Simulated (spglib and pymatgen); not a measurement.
**Sc2SiB2Ir5: a form to analyse**

```
CELL_PARAMETERS angstrom
      9.24688     0.00000     0.00000
      0.00000     9.24688     0.00000
      0.00000     0.00000     3.13393
ATOMIC_POSITIONS crystal
  Sc 0.17536 0.67536 0.00000
  Sc 0.82464 0.32464 0.00000
  Sc 0.32464 0.17536 0.00000
  Sc 0.67536 0.82464 0.00000
  Si 0.00000 0.00000 0.00000
  Si 0.50000 0.50000 0.00000
  B  0.37649 0.87649 0.00000
  B  0.62351 0.12351 0.00000
  B  0.12351 0.37649 0.00000
  B  0.87649 0.62351 0.00000
  Ir 0.00000 0.50000 0.50000
  Ir 0.50000 0.00000 0.50000
  Ir 0.28772 0.42985 0.50000
  Ir 0.71228 0.57015 0.50000
  Ir 0.57015 0.28772 0.50000
  Ir 0.42985 0.71228 0.50000
  Ir 0.78772 0.07015 0.50000
  Ir 0.21228 0.92985 0.50000
  Ir 0.07015 0.21228 0.50000
  Ir 0.92985 0.78772 0.50000
```

### Question
Compute the reciprocal basis b1, b2, b3 (a_i·b_j = 2π δ_ij).

### Answer
rows in 1/Å:
```
0.6795  0.0000  0.0000
0.0000  0.6795  0.0000
0.0000  0.0000  2.0049
```

Zone volume 0.9257 Å⁻³.

### Question
How many irreducible k-points remain of a Γ-centred 4×4×12 mesh, with time reversal?

### Answer
42 of 192.

The structure is the DFT-relaxed one (GGA, GGA+U or r2SCAN) of Materials Project entry mp-22014. By spglib and pymatgen, symprec 0.01 Å.
